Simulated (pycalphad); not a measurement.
An equivalent pycalphad script:

```python
from pycalphad import Database, equilibrium, calculate, variables as v
import numpy as np
db = Database('COST507.tdb')
comps = ['MG', 'AL', 'CU', 'VA']
phases = ['ALCU_DELTA', 'ALCU_EPSILON', 'ALCU_ETA', 'ALCU_PRIME', 'ALCU_THETA', 'ALCU_ZETA', 'ALMG_BETA', 'ALMG_EPS', 'ALMG_GAMMA', 'BCC_A2', 'CUMG2', 'FCC_A1', 'GAMMA_D83', 'GAMMA_H', 'HCP_A3', 'LAVES_C15', 'LAVES_C36', 'LIQUID', 'QPHASE', 'SPHASE', 'TAU', 'VPHASE']
eq = equilibrium(db, comps, phases, {v.X('AL'): 0.0213, v.X('CU'): 0.0311, v.T: np.arange(1050, 349, -20), v.P: 101325, v.N: 1}, output=['HM', 'SM'])
```

All values are pycalphad results on the COST 507 light-alloy database (1999) (1 atm), not direct measurements. The database dates from 1999; later assessments differ in places, in temperatures and in the compounds included. Amounts are mole fractions of atoms. Diffusion is slow at the low end, where real alloys seldom reach equilibrium.

Results at three of the temperatures:

```
T = 810.00 K, P = 101325 Pa, N = 1 mol of atoms
G = -35946 J/mol, H = 15757 J/mol, S = 63.83 J/(mol K)  (SER reference)
chemical potentials (J/mol): Mg -34409, Al -55947, Cu -69104
phase             fraction      x(Mg)      x(Al)      x(Cu)
HCP_A3              0.7082     0.9923     0.0074   0.000264
LIQUID              0.2918     0.8391     0.0550     0.1059
```

```
T = 630.00 K, P = 101325 Pa, N = 1 mol of atoms
G = -25697 J/mol, H = 7595 J/mol, S = 52.84 J/(mol K)  (SER reference)
chemical potentials (J/mol): Mg -24226, Al -44850, Cu -57374
phase             fraction      x(Mg)      x(Al)      x(Cu)
HCP_A3              0.9246     0.9976     0.0023   3.14e-05
LAVES_C15           0.0754     0.3341     0.2538     0.4121
```

```
T = 370.00 K, P = 101325 Pa, N = 1 mol of atoms
G = -13722 J/mol, H = 427 J/mol, S = 38.24 J/(mol K)  (SER reference)
chemical potentials (J/mol): Mg -12291, Al -36128, Cu -41984
phase             fraction      x(Mg)      x(Al)      x(Cu)
HCP_A3              0.9214     1.0000   1.45e-05   5.22e-08
LAVES_C36           0.0534     0.3333     0.2882     0.3785
LAVES_C15           0.0252     0.3333     0.2343     0.4324
```

Changes of the phase set, refined by bisection:

| T (°C) | phases above | phases below |
|---|---|---|
| 613.2 | liquid | hcp + liquid |
| 526.5 | hcp + liquid | hcp + LAVES_C15 + liquid |
| 520.3 | hcp + LAVES_C15 + liquid | hcp + LAVES_C15 |
| 263.8 | hcp + LAVES_C15 | hcp + LAVES_C15 + LAVES_C36 |

Database names, with the compositions (at.%) that they take in these runs: LAVES_C15: Cu 41-44 Mg 33 Al 23-26; LAVES_C36: Cu 36-38 Mg 33 Al 29-31. HCP_A3 is hcp.
